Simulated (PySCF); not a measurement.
Gas-phase reaction: 2 CH₃CF₃ → HF + C₂F₄ + C₂H₅F

Computed with PySCF and rigid-rotor harmonic-oscillator thermochemistry at 1 bar. † marks an energy on the PBE0/def2-TZVP geometry and frequencies; other levels use their own. 6-31G* has spherical d functions here. All species are closed-shell singlets. B3LYP is the form with VWN-RPA correlation.

B3LYP/def2-TZVP† gives ΔH°(298 K) = 272 kJ.

Question: What do ωB97X-V/def2-TZVP†, BLYP/def2-TZVP†, HF/6-31G* give?

Answer: ωB97X-V/def2-TZVP†: 312 kJ; BLYP/def2-TZVP†: 247 kJ; HF/6-31G*: 374 kJ. For scale, ΔH°(298 K) is 272 kJ at this level, 305 kJ at ωB97M-V/def2-TZVP†, and runs from 247 to 374 kJ over the 20 levels computed.
